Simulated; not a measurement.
Species: cyanogen, C₂N₂, net charge 0, singlet state. 
Geometry from a B3LYP-D3(BJ)/def2-TZVP optimisation:
SMILES: C(#N)C#N
```xyz
4

N      0.0000     0.0000    -1.8403
C      0.0000     0.0000    -0.6880
C      0.0000     0.0000     0.6880
N      0.0000     0.0000     1.8403
```

Q: Give the harmonic wavenumbers at B3LYP-D3(BJ)/def2-TZVP (finite differences of forces, unscaled).

A: 254, 254, 556, 556, 885, 2269, 2432 cm⁻¹. Zero-point energy 10.3 kcal/mol.

Q: From these and the geometry, give the ideal-gas thermochemistry at 298.15 K and 1 atm (rigid rotor, harmonic oscillator).

A: Point group D∞h, rotational symmetry number 2. Rotational constants 4.757, 4.757 GHz. S(trans) 37.77, S(rot) 14.87, S(vib) 4.61, S(elec, spin only) 0.00, S 57.3 cal/(mol K). H(298) - H(0) 2.95 kcal/mol; G - E(el) -3.8 kcal/mol. Tabulated S at 1 bar: 57.8 cal/(mol K) (CRC Handbook, as tabulated in the package chemicals).
